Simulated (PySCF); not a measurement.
Gas-phase reaction: 2 H2BNH2 + 2 (CH3)3N = 2 B + 3 C2H6 + 4 NH2

Energies from PySCF (xtb for GFN2), thermal terms from the rigid-rotor harmonic-oscillator model, ideal gas at 1 bar. † marks an energy on the PBE0/def2-TZVP geometry and frequencies; other levels use their own. CCSD(T) freezes the core. 6-31G* has spherical d functions here. Open shells (unrestricted): B (multiplicity 2, electronic degeneracy 6), NH2 (multiplicity 2); the rest are closed-shell singlets. GFN2 has no spin-polarisation term. Spin-orbit splitting is ignored; it lowers the true energy and changes the entropy of B. B3LYP is the form with VWN-RPA correlation. H2BNH2: computed as isolated molecules; such fragments, hydroxides, amides, oligomers or adducts are transient or little studied in the gas. CCSD(T) isn't extrapolated to the basis-set limit. The harmonic model lacks anharmonicity and excited electronic states, which grow with temperature; levels with a mode under 35 cm⁻¹ are left out. Internal rotation in (CH3)3N, C2H6 is treated as a harmonic vibration of one conformer, which makes the entropy rough.

| level | ΔE electronic, kJ | ΔH°(298 K), kJ | ΔS°(298 K), J/K | ΔG°(2000 K), kJ |
|---|---|---|---|---|
| B3LYP/6-31G* | 1942 | 1877 | 737 | 406 |
| CCSD(T)/def2-SVP† | 1890 | 1827 | 737 | 356 |
| GFN2-xTB | 2962 | 2909 | 728 | 1466 |
| HF/6-31G* | 1460 | 1389 | 740 | -100 |
| M06-2X/def2-TZVP† | 1993 | 1930 | 737 | 460 |
| PBE/def2-SVP | 2075 | 2014 | 736 | 549 |
| PBE0/def2-QZVP† | 1927 | 1863 | 737 | 393 |
| PBE0/def2-SVP† | 2027 | 1963 | 737 | 493 |
| r2SCAN/def2-TZVP† | 1906 | 1843 | 737 | 373 |
| ωB97M-V/def2-TZVP† | 1959 | 1896 | 737 | 425 |
| ωB97X-V/def2-TZVP† | 1950 | 1886 | 737 | 416 |
ΔH° is lowest at HF/6-31G* and highest at GFN2-xTB. No reference value is set beside these.
